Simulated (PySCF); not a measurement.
All values below come from PySCF with TPSSh-D3(BJ)/def2-TZVP // PBE-D3(BJ)/def2-SVP. Gas-phase values, no solvent. One relaxed conformer stands for a flexible species; it need not be the lowest. 

Reference species: [Sc(N(CH3)2)2(Br)] (neutral, multiplicity 1).

The coordination number is 5 and the LUMO comes out as -1.94 eV. The HOMO–LUMO gap is 3.70 eV.

Changed species: [Sc(Br)3] (3 of 3 N(CH3)2 replaced by Br; the reference has 1 of 3 N(CH3)2 replaced by Br).

### Question
Predict the effect on the coordination number, LUMO and HOMO–LUMO gap.

### Answer
the coordination number drops by 2, to 3; the LUMO drops by 1.79 eV, to -3.73 eV; the HOMO–LUMO gap rises by 0.50 eV, to 4.20 eV.
